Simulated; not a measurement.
# By hand: energy change on adding C2H6Al + CH3 to slab B from C3H9Al (gas)

Subject: the energy change on adding C2H6Al + CH3 to slab B from C3H9Al (gas). Reaction: cell B + C3H9Al (gas) → cell A. Negative: the products are lower in energy.

A: a slab of TiN (rock salt, Fm-3m) cut along (100), 85 atoms, square cell of 9.01 Å (81.2 Å²), symmetry P1 within 0.02 Å, 10.4 Å thick under 16 Å of vacuum, in-plane vectors held at the crystal's; planes from bottom to top: Ti9N9 × 4 | C3H9Al, its two faces unlike (dipole correction applied); added, foreign or displaced atoms, above the top plane: C2H6Al bound through Al to 1 N at 1.92 Å; CH3 bound through C to 1 Ti at 2.17 Å; partly filled levels (a metallic host or states in the gap) with PBE; against B it holds C2H6Al + CH3 more, on a cell with 18 atoms a plane. Spin state of A with PBE: run without spin.

B: a slab of TiN (rock salt, Fm-3m) cut along (100), 72 atoms, square cell of 9.01 Å (81.2 Å²), symmetry P4/nmm within 0.02 Å, 6.4 Å thick under 16 Å of vacuum, in-plane vectors held at the crystal's; planes from bottom to top: Ti9N9 × 4; all atoms within 0.5 Å of the crystal's sites, so no reconstruction; partly filled levels (a metallic host or states in the gap) with PBE; spin state with PBE: run without spin.

Method: PAW, neutral cells at 0 K with nuclei at rest, on structures from PBE. The program runs with its default PAW set. Larger cells are relaxed from a start prepared with the learned potential CHGNet, on a coarser mesh till forces fall under 0.03 eV/Å, which some starts already meet. A dispersion term (D3(BJ), or D4 for r2SCAN) was computed beside these levels and is taken off wherever the name lacks it.

Total energies of the cells in eV, at zero smearing width. They compare only within one column; the weights balance every element.

```json
[
 {"cell": "A: TiN(100) slab with C2H6Al + CH3", "atoms": "85", "weight": "+1", "PBE": "-105357.55379"},
 {"cell": "B: TiN(100) slab", "atoms": "72", "weight": "−1", "PBE": "-103922.78895"},
 {"cell": "C3H9Al (gas)", "atoms": "13", "weight": "−1", "PBE": "-1434.83918"}
]
```

PBE: (-105357.55379) − (-103922.78895) − (-1434.83918) = 0.074 eV.

What follows from the PBE value: Per mole of the reaction as written, 0.074 eV × 96.485 = 7.1 kJ.
